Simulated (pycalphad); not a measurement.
Computed with pycalphad from the COST 507 light-alloy database (1999), at 1 atm. The database dates from 1999; later assessments differ in places, in temperatures and in the compounds included. Phase fractions are per mole of atoms.

Question: Give the equilibrium state of Li-0.09Al (at.%) at 87 °C.

Answer: 
```
T = 360.00 K, P = 101325 Pa, N = 1 mol of atoms
G = -10671 J/mol, H = 1543 J/mol, S = 33.93 J/(mol K)  (SER reference)
chemical potentials (J/mol): Li -10636, Al -50546
phase             fraction      x(Li)      x(Al)
BCC_A2              0.9974     0.9999   0.000104
AL4LI9              0.0026     0.6923     0.3077
```

Question: Give the equilibrium state of Li-0.09Al (at.%) at 177 °C.

Answer: 
```
T = 450.00 K, P = 101325 Pa, N = 1 mol of atoms
G = -14012 J/mol, H = 4232 J/mol, S = 40.54 J/(mol K)  (SER reference)
chemical potentials (J/mol): Li -13976, Al -54074
phase             fraction      x(Li)      x(Al)
BCC_A2              0.9465     0.9994   0.000558
LIQUID              0.0535     0.9930     0.0070
```

Database names, with the compositions (at.%) that they take in these runs: AL4LI9: Li 69 Al 31. BCC_A2 is bcc.
